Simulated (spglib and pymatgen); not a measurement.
Given:

```
Nb4VSe8
1.0
    6.99517     0.00000     0.00000
   -3.49759     6.05799     0.00000
    0.00000     0.00000    12.82979
Nb V Se
8 2 16
Cartesian
  0.00000   0.00000   9.62234
  0.00000   0.00000   3.20745
 -1.66642   3.07655   9.62234
  5.16401   2.98144   3.20745
  3.49759   0.09511   3.20745
  0.00000   5.96288   9.62234
  1.66642   3.07655   9.62234
  1.83116   2.98144   3.20745
  0.00000   0.00000   6.41489
  0.00000   0.00000   0.00000
  3.49759   2.01933   1.49005
  0.00000   4.03866  11.33974
  0.00000   4.03866   7.90495
  3.49759   2.01933   4.92484
  1.75864   1.01535   7.97166
  1.73895   5.04264   4.85813
  0.00000   2.03070   1.55677
  3.49759   4.02729  11.27302
  5.23653   1.01535   7.97166
 -1.73895   5.04264   4.85813
  1.73895   5.04264   1.55677
  1.75864   1.01535  11.27302
  3.49759   4.02729   7.97166
  0.00000   2.03070   4.85813
 -1.73895   5.04264   1.55677
  5.23653   1.01535  11.27302
```

**Question.** What is the symmetry of this crystal? Give space group, standard cell and sites.

**Answer.** Hexagonal, point group 6/mmm, Pearson symbol hP26; the primitive cell holds 26 atoms. Sites, in one of the equivalent choices of origin:

Space group P6₃/mmc (No. 194); a = 6.995 Å, b = 6.995 Å, c = 12.830 Å, α = 90.00°, β = 90.00°, γ = 120.00°

```tsv
atom	site	symmetry	x	y	z
Nb	2b	-6m2	0.0000	0.0000	0.2500
Nb	6h	mm2	0.5078	0.0157	0.2500
V	2a	-3m.	0.0000	0.0000	0.0000
Se	4f	3m.	0.6667	0.3333	0.1161
Se	12k	.m.	0.1676	0.3352	0.1213
```

Coordinates from mp-1209978 of the Materials Project (computed, not measured). Analysis: spglib and pymatgen, 0.01 Å.
